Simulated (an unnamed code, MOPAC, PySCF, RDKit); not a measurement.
Complex: H2O (SMILES O) (first 3 atoms) with C3H8O (SMILES CC(C)O); geometry from B3LYP-D3(BJ)/def2-TZVP, rigid monomers moved along the line of their centres of mass till H3···O7 is 1.72 Å.
(charge 0, multiplicity 1):
```xyz
15

O     -0.510    -0.250     0.820
H     -0.896     0.489     0.341
H     -0.840    -0.169     1.732
C      0.995    -1.194     3.736
C      0.086    -0.022     4.075
C      0.657     1.311     3.631
O     -1.193    -0.158     3.417
H      1.957    -1.091     4.242
H      1.167    -1.241     2.660
H      0.552    -2.140     4.059
H     -0.091     0.005     5.157
H     -0.035     2.121     3.866
H      0.836     1.304     2.554
H      1.603     1.505     4.139
H     -1.581    -1.003     3.671
```

Counterpoise-corrected where a basis set is named; no monomer relaxation. Rows marked so take none. RDKit's UFF carries no charges.

Cores are frozen in the correlated methods. Rows in 6-31G* carry no dispersion term and start afresh at each structure (6-31G* with six Cartesian d functions). The state reached by PM3 isn't checked.

Run with the unnamed code; MOPAC for PM3 (differences of heats of formation); PySCF for 6-31G* rows, the dispersion terms; RDKit for the force fields.

| level | interaction energy (kcal/mol) |
|---|---|
| UFF | 79.08 |
| PM3 | -2.90 |
| HF/6-31G* (no counterpoise) | -4.91 |
| HF/aug-cc-pVDZ | -1.82 |
| r2SCAN-D3(BJ)/def2-TZVPPD | -6.47 |
| r2SCAN-D4/def2-TZVPPD | -6.39 |
| wB97X-V/def2-TZVPPD | -5.84 |
| MP2/aug-cc-pVDZ | … |
| CCSD/aug-cc-pVDZ | … |

Q: Complete the blanks.

A: 
- MP2/aug-cc-pVDZ, interaction energy (kcal/mol): -4.65
- CCSD/aug-cc-pVDZ, interaction energy (kcal/mol): -3.94
